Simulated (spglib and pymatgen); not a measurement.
Simulated powder pattern, Fe Kα, λ = 1.93735 Å (kinematic, ideal powder, no thermal factors, no anomalous dispersion; the 14 strongest lines at most, above 1 %, up to 2θ = 90°):

```
2θ (°)  I/Imax (%)
------  ----------
37.03          3.7
51.58           25
55.13           28
59.05          100
70.28          1.3
78.87           14
```

Task: Which structure gives this pattern?
A. GaP, P6₃mc (No. 186), a = b = 3.8417 Å, c = 6.3329 Å, α = β = 90.00°, γ = 120.00°
B. Mn3Ga, P6₃/mmc (No. 194), a = b = 5.1417 Å, c = 4.1864 Å, α = β = 90.00°, γ = 120.00°
C. MnP4, Cc (No. 9), a = 5.1037 Å, b = 10.5471 Å, c = 10.8823 Å, α = γ = 90.00°, β = 93.75°
D. Mn3Ge, P6₃/mmc (No. 194), a = b = 5.1778 Å, c = 4.1784 Å, α = β = 90.00°, γ = 120.00°

Result: B, Mn3Ga, P6₃/mmc (No. 194), a = b = 5.1417 Å, c = 4.1864 Å, α = β = 90.00°, γ = 120.00°

Other candidates: MnP4, DFT-relaxed, Materials Project mp-1105127; GaP, DFT-relaxed, Materials Project mp-8882; Mn3Ge, DFT-relaxed, Materials Project mp-1078873.

Structure: Materials Project mp-1078584, relaxed with DFT. By spglib and pymatgen, symprec 0.01 Å.
